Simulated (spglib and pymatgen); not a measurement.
## CuSeO4: a form to analyse

```yaml
crystal:
  lattice:
    - [8.83612, 0.00000, 0.00000]
    - [0.00000, 6.70864, 0.00000]
    - [0.00000, 0.00000, 4.97742]
  atoms:
    - { symbol: Cu, position: [0.00000, 0.50000, 0.00000] }
    - { symbol: Cu, position: [0.50000, 0.50000, 0.50000] }
    - { symbol: Cu, position: [0.50000, 0.00000, 0.50000] }
    - { symbol: Cu, position: [0.00000, 0.00000, 0.00000] }
    - { symbol: Se, position: [0.18377, 0.25000, 0.45282] }
    - { symbol: Se, position: [0.81623, 0.75000, 0.54718] }
    - { symbol: Se, position: [0.31623, 0.75000, 0.95282] }
    - { symbol: Se, position: [0.68377, 0.25000, 0.04718] }
    - { symbol: O, position: [0.62868, 0.25000, 0.73376] }
    - { symbol: O, position: [0.37132, 0.75000, 0.26624] }
    - { symbol: O, position: [0.87132, 0.75000, 0.23376] }
    - { symbol: O, position: [0.12868, 0.25000, 0.76624] }
    - { symbol: O, position: [0.37117, 0.95780, 0.80340] }
    - { symbol: O, position: [0.62883, 0.04220, 0.19660] }
    - { symbol: O, position: [0.12883, 0.04220, 0.30340] }
    - { symbol: O, position: [0.87117, 0.95780, 0.69660] }
    - { symbol: O, position: [0.87117, 0.54220, 0.69660] }
    - { symbol: O, position: [0.12883, 0.45780, 0.30340] }
    - { symbol: O, position: [0.62883, 0.45780, 0.19660] }
    - { symbol: O, position: [0.37117, 0.54220, 0.80340] }
    - { symbol: O, position: [0.62428, 0.75000, 0.58158] }
    - { symbol: O, position: [0.37572, 0.25000, 0.41842] }
    - { symbol: O, position: [0.87572, 0.25000, 0.08158] }
    - { symbol: O, position: [0.12428, 0.75000, 0.91842] }
```

### Question
Compute the reciprocal basis b1, b2, b3 (a_i·b_j = 2π δ_ij).

### Answer
rows in 1/Å:
```
0.7111  0.0000  0.0000
0.0000  0.9366  0.0000
0.0000  0.0000  1.2623
```

Zone volume 0.8407 Å⁻³.

### Question
Reduce the Γ-centred 4×5×7 Monkhorst–Pack mesh by symmetry and time reversal: how many points are left?

### Answer
36 of 140.

Structure: Materials Project mp-554040, relaxed with DFT. Analysis: spglib and pymatgen, 0.01 Å.
